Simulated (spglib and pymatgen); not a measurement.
Given:

```xyz
8
Lattice="1.9698 -8.1924 0.0000 1.9698 8.1924 0.0000 0.0000 0.0000 3.9059" Properties=species:S:1:pos:R:3 pbc="T T T"
Er     1.9698     6.4559     0.9765
Er     1.9698    -6.4559     2.9294
Si     1.9698    -4.0983     0.9765
Si     1.9698     4.0983     2.9294
Si     1.9698    -0.6615     2.9294
Si     1.9698     0.6615     0.9765
Ni     1.9698    -2.8945     2.9294
Ni     1.9698     2.8945     0.9765
```

Determine the space group and list the independent atoms.

Orthorhombic, point group mmm, Pearson symbol oS16; the primitive cell holds 8 atoms. Sites, in one of the equivalent choices of origin:

Space group Cmcm (No. 63); a = 3.940 Å, b = 16.385 Å, c = 3.906 Å, α = 90.00°, β = 90.00°, γ = 90.00°

```
atom  site  symmetry       x       y       z
----  ----  --------  ------  ------  ------
Er      4c       m2m  0.0000  0.1060  0.2500
Si      4c       m2m  0.0000  0.2499  0.7500
Si      4c       m2m  0.0000  0.4596  0.2500
Ni      4c       m2m  0.0000  0.3233  0.2500
```

Coordinates from mp-12382 of the Materials Project (computed, not measured). By spglib and pymatgen, symprec 0.01 Å.
